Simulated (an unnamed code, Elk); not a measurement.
## Bonding as seen by X-rays: Ca3Fe2Ge2

Structure refinements treat a crystal as free atoms side by side. For a made-up structure of Ca3Fe2Ge2 (cell and positions from a PBE relaxation) the runs below show what the calculated density changes in F(hkl).

Program: Elk 11.2.3 (patched build). Level of theory: DFT, PBE, all-electron APW+lo, Dirac cores, scalar-relativistic bands, static density, ferromagnetic start. Results are calculated unless marked as measured.

This account leaves out most program logs.

The structure was built from a prototype and need not be the compound's stable phase.

## 1. Starting point

Symmetry: Immm, No. 71, orthorhombic system. Conventional cell: a = 4.205 Å, b = 4.467 Å, c = 16.982 Å, α = 90.00°, β = 90.00°, γ = 90.00°. Nearest to Ge lie 2 Fe at 2.41 Å and 7 Ca at 3.15 to 3.20 Å. Nearest to Fe lie 1 Fe at 2.09 Å and 2 Ge at 2.41 Å and 6 Ca at 3.02 to 3.24 Å. Nearest to Ca lie 2 Fe at 3.02 Å and 5 Ge at 3.19 to 3.20 Å. Nearest to Ca lie 4 Ge at 3.15 Å and 8 Fe at 3.24 Å. Farther neighbours are not listed.

As a file:

```cif
data_structure
_symmetry_space_group_name_H-M 'P 1'
_symmetry_Int_Tables_number 1
_cell_length_a 9.0282
_cell_length_b 9.0282
_cell_length_c 4.4670
_cell_angle_alpha 104.322
_cell_angle_beta 104.322
_cell_angle_gamma 26.934
_cell_volume 159.50
loop_
_atom_site_label
_atom_site_type_symbol
_atom_site_fract_x
_atom_site_fract_y
_atom_site_fract_z
_atom_site_occupancy
Ge1 Ge 0.36937 0.36937 0.36940 1
Ge2 Ge 0.63063 0.63063 0.63060 1
Fe3 Fe 0.93852 0.93852 0.43852 1
Fe4 Fe 0.06148 0.06148 0.56148 1
Ca5 Ca 0.18116 0.18116 0.18116 1
Ca6 Ca 0.81884 0.81884 0.81884 1
Ca7 Ca 0.50000 0.50000 0.00000 1
```

## 2. Ground state and structure factors

An all-electron density is needed, since X-rays see the cores too. Task 0 finds the density and task 195 Fourier-transforms it; tshift is off so that phases refer to the origin typed.

The input, elk.in:

```
tasks
  0
  195
  196

xctype
  20

spinpol
  .true.

rgkmax
  7.0

gmaxvr
  14.0

lmaxo
  7

lmaxapw
  8

swidth
  0.002

tshift
  .false.

ramdisk
  .false.

hmaxvr
  5.5

maxscl
  120

epspot
  1e-06

reducebf
  0.8

sppath
  './'

avec
  16.59041144703 -3.97321986946 -0.21106016125
  16.59041144703 3.97321986946 -0.21106016125
  -2.04317880386 -0.00000000000 8.19042752484

atoms
  3
  'Ge.in'
  2
  0.3693717672 0.3693717672 0.3693976707   0.000000 0.000000 0.000000
  0.6306282328 0.6306282328 0.6306023293   0.000000 0.000000 0.000000
  'Fe.in'
  2
  0.9385209738 0.9385209738 0.4385165315   0.000000 0.000000 -0.085000
  0.0614790262 0.0614790262 0.5614834685   0.000000 0.000000 -0.085000
  'Ca.in'
  3
  0.1811621617 0.1811621617 0.1811617923   0.000000 0.000000 0.000000
  0.8188378383 0.8188378383 0.8188382077   0.000000 0.000000 0.000000
  0.5000000000 0.5000000000 0.0000000000   0.000000 0.000000 0.000000

ngridk
  5 5 5
```

Run with:

```bash
> OMP_NUM_THREADS=4 elk
```

It took 15 min on 4 threads of Intel Xeon Platinum 8375C at 2.90GHz (Ice Lake), shared host; peak memory 0.69 GiB; 56 min of CPU time.

SFACRHO.OUT:

```text

h k l indices transformed by vhmat matrix:
   1.000000000       0.000000000       0.000000000    
   0.000000000       1.000000000       0.000000000    
   0.000000000       0.000000000       1.000000000    

      h      k      l  multipl.   |H|            Re(F)            Im(F)           |F|

      0      0      0      1   0.0000000       176.00000      0.13973075E-15   176.00000    
      1      1      0      2  0.39157274       26.211360     -0.12806329E-13   26.211360    
      0      0      1      2  0.76964224      -51.800742     -0.62706760E-14   51.800742    
     -1     -1      1      2  0.76965061      -51.787864     -0.10320906E-13   51.787864    
     -2     -2      0      2  0.78314547      -44.823093      0.16074721E-13   44.823093    
      0      1      0      4  0.81457101      0.85434575      0.16626484E-14  0.85434575    
     -1     -1     -1      2  0.94815332       10.811152      0.38041220E-14   10.811152    
     -2     -2      1      2  0.94817369       10.820266      0.41342610E-13   10.820266    
      2      1      0      4  0.98497937       14.391937     -0.34271846E-13   14.391937    
      0      1     -1      4   1.0859176       26.638427     -0.36078803E-14   26.638427    
      1      0      1      4   1.1543541      -68.663061     -0.11499114E-13   68.663061    
      2      1     -1      4   1.1543652      -68.682046     -0.44432781E-13   68.682046    
     -3     -3      0      2   1.1747182       23.515501     -0.54774651E-13   23.515501    
      2      2      1      2   1.2297555       83.656945      0.28633577E-13   83.656945    
      3      3     -1      2   1.2297817       83.640360      0.73193262E-13   83.640360    
     -2     -3      0      4   1.2583724       24.884021     -0.63917217E-13   24.884021    
     -2     -1     -1      4   1.3388458      -70.283028      0.49022201E-13   70.283028    
      2      3     -1      4   1.3388650      -70.282575     -0.27482369E-13   70.282575
```

Elk indexes on the primitive cell of elk.in and gives |H| = 4π sin θ/λ in inverse bohr. Below, one row stands for each form hkl of the conventional cell (m members, Friedel mates merged), F is for one primitive cell and the density is static (no thermal factor). Free-atom factors are Waasmaier and Kirfel's, and R is Σm||F|−|F'||/Σm|F|.

| hkl | m | sin θ/λ (Å⁻¹) | abs F, DFT | neutral atoms | diff. |
| --- | --- | --- | --- | --- | --- |
| 002 | 2 | 0.059 | 26.211 | 25.926 | +0.285 |
| 011 | 4 | 0.116 | 51.801 | 51.324 | +0.477 |
| 004 | 2 | 0.118 | 44.823 | 44.462 | +0.361 |
| 101 | 4 | 0.122 | 0.854 | 0.614 | +0.240 |
| 013 | 4 | 0.143 | 10.811 | 10.787 | +0.024 |
| 103 | 4 | 0.148 | 14.392 | 14.259 | +0.132 |
| 110 | 4 | 0.163 | 26.638 | 26.567 | +0.071 |
| 112 | 8 | 0.174 | 68.663 | 68.333 | +0.330 |
| 006 | 2 | 0.177 | 23.515 | 23.288 | +0.227 |
| 015 | 4 | 0.185 | 83.657 | 83.548 | +0.109 |
| 105 | 4 | 0.189 | 24.884 | 24.902 | -0.018 |
| 114 | 8 | 0.201 | 70.283 | 70.329 | -0.046 |
| 020 | 2 | 0.224 | 128.449 | 128.840 | -0.391 |
| 022 | 4 | 0.232 | 19.509 | 19.744 | -0.235 |
| 017 | 4 | 0.234 | 2.750 | 2.734 | +0.016 |
| 008 | 2 | 0.235 | 3.017 | 2.970 | +0.046 |
| 200 | 2 | 0.238 | 125.380 | 125.817 | -0.437 |
| 107 | 4 | 0.238 | 91.430 | 91.877 | -0.447 |

## 3. The magnetisation density

The same run holds the spin density, and task 196 transforms it. The order is that of the start, and no other was tried.

SFACMAG_1.OUT:

```text

h k l indices transformed by vhmat matrix:
   1.000000000       0.000000000       0.000000000    
   0.000000000       1.000000000       0.000000000    
   0.000000000       0.000000000       1.000000000    

      h      k      l  multipl.   |H|            Re(F)            Im(F)           |F|

      0      0      0      1   0.0000000       3.3119066     -0.38171079E-17   3.3119066    
      1      1      0      2  0.39157274       1.9048204      0.46165592E-15   1.9048204    
      0      0      1      2  0.76964224      -2.8017559      0.34045096E-15   2.8017559    
     -1     -1      1      2  0.76965061      -2.8016801      0.57490754E-15   2.8016801    
     -2     -2      0      2  0.78314547     -0.11777398     -0.27253687E-15  0.11777398    
      0      1      0      4  0.81457101       2.7833618      0.39884721E-15   2.7833618    
     -1     -1     -1      2  0.94815332      -1.2061351      0.26354575E-15   1.2061351    
     -2     -2      1      2  0.94817369      -1.2060437      0.30692105E-15   1.2060437    
      2      1      0      4  0.98497937      0.98088385      0.17663199E-15  0.98088385    
      0      1     -1      4   1.0859176      -2.8112110     -0.51636219E-15   2.8112110    
      1      0      1      4   1.1543541      -1.8079143      0.11370812E-15   1.8079143    
      2      1     -1      4   1.1543652      -1.8078384     -0.47592556E-15   1.8078384    
     -3     -3      0      2   1.1747182      -1.8669473     -0.16836329E-16   1.8669473    
      2      2      1      2   1.2297555       1.0172471     -0.39916639E-15   1.0172471    
      3      3     -1      2   1.2297817       1.0170382      0.13310029E-15   1.0170382    
     -2     -3      0      4   1.2583724      -1.1270926      0.52208771E-17   1.1270926
```

The total moment is 3.31 μB a cell; sphere moments: Ge1 -0.05, Ge2 -0.05, Fe3 +1.60, Fe4 +1.60, Ca5 +0.02, Ca6 +0.02, Ca7 -0.05 μB. Polarised neutrons measure spin and orbital magnetisation together; without spin-orbit coupling the run gives the spin part:

| hkl | sin θ/λ (Å⁻¹) | abs F_M (μB) |
| --- | --- | --- |
| 002 | 0.059 | 1.905 |
| 011 | 0.116 | 2.802 |
| 004 | 0.118 | 0.118 |
| 101 | 0.122 | 2.783 |
| 013 | 0.143 | 1.206 |
| 103 | 0.148 | 0.981 |
| 110 | 0.163 | 2.811 |
| 112 | 0.174 | 1.808 |
| 006 | 0.177 | 1.867 |
| 015 | 0.185 | 1.017 |
| 105 | 0.189 | 1.127 |
| 114 | 0.201 | 0.072 |
| 020 | 0.224 | 1.957 |
| 022 | 0.232 | 1.414 |

## 4. The highest occupied states alone

An energy window below the Fermi level keeps the highest occupied states, to see at which angles they scatter; shallow core shells can lie inside it and anion s states outside. No new self-consistency is needed.

Edit elk.in of step 2 so:

```diff
@@ -1,5 +1,3 @@
 tasks
-  0
   195
-  196
 
@@ -44,2 +42,5 @@
 
+wsfac
+  -0.352000 0.499240
+
 sppath
```

Run with:

```bash
> OMP_NUM_THREADS=4 elk
```

It took 19 s on 4 threads; peak memory 0.32 GiB.

States within 15 eV below the Fermi level hold 30.00 electrons; any levels below the window count with the cores. Their amplitudes can exceed the total, where window and core parts have opposite phase:

| hkl | sin θ/λ (Å⁻¹) | abs F, window | abs F, all |
| --- | --- | --- | --- |
| 002 | 0.059 | 9.845 | 26.211 |
| 011 | 0.116 | 13.432 | 51.801 |
| 004 | 0.118 | 3.738 | 44.823 |
| 101 | 0.122 | 8.150 | 0.854 |
| 013 | 0.143 | 1.973 | 10.811 |
| 103 | 0.148 | 6.041 | 14.392 |
| 110 | 0.163 | 7.298 | 26.638 |
| 112 | 0.174 | 6.787 | 68.663 |
| 006 | 0.177 | 5.499 | 23.515 |
| 015 | 0.185 | 3.821 | 83.657 |

## 5. Another functional

The difference from free atoms is small, so it is set against the change that PBEsol makes.

Edit elk.in of step 4 so:

```diff
@@ -1,6 +1,8 @@
 tasks
+  0
   195
+  196
 
 xctype
-  20
+  22
 
@@ -42,5 +44,2 @@
 
-wsfac
-  -0.352000 0.499240
-
 sppath
```

Run with:

```bash
> OMP_NUM_THREADS=4 elk
```

Wall time 7.8 min (4 threads); peak memory 0.69 GiB.

The run was cut off at its time limit.

## 6. Basis size

The basis and the expansions that go with it are enlarged, to see whether the differences are converged.

Edit elk.in of step 5 so:

```diff
@@ -6,3 +6,3 @@
 xctype
-  22
+  20
 
@@ -12,12 +12,12 @@
 rgkmax
-  7.0
+  8.5
 
 gmaxvr
-  14.0
+  18.0
 
 lmaxo
-  7
+  9
 
 lmaxapw
-  8
+  10
```

Run with:

```bash
> OMP_NUM_THREADS=4 elk
```

Wall time 4.7 min (4 threads); peak memory 1.1 GiB.

The run was cut off at its time limit.

## 7. Outcome

- R against neutral atoms, sin θ/λ < 0.3 Å⁻¹: 0.77 %
- R against neutral atoms, 0.3 to 0.54 Å⁻¹: 0.28 %

**Reading.** Independent neutral atoms miss the calculated amplitudes by R = 0.77 % below 0.3 Å⁻¹ and 0.28 % from there to 0.54 Å⁻¹; by shells, 1.06 % below 0.15 Å⁻¹ (6 forms), 0.74 % 0.15 to 0.3 (27 forms), 0.34 % 0.3 to 0.45 (55 forms), 0.21 % above 0.45 (61 forms). Bonding, aspherical density and the tables' own atoms all enter these figures, and the runs don't part them. The largest change of an amplitude is -0.66 electrons, at 118. Weak lines can change much in proportion: 101 goes from 0.61 to 0.85. The magnetic order is that of the start. No other order was tried here, and an antiferromagnetic one would change or move the magnetic intensity. The window's part falls from 30.0 electrons at the origin to at most 2.28 between 0.45 and 0.54 Å⁻¹, where compact states inside the window still scatter. The basis has no finished test. The k-mesh has no finished test. Part of the difference isn't bonding: the tables are fits to free atoms and ions calculated by other methods than this functional. Thermal motion, anomalous dispersion and extinction are left out.

[Logs are printed without paths, hosts, clocks, repeated set-up lines and the standing remarks that a program may print on its own settings, such as how far it seeks lower states.]

[Hosts, paths, dates, database ids (printed as entryN), source tags and the programs' standing remarks are cut or masked in the printed files.]
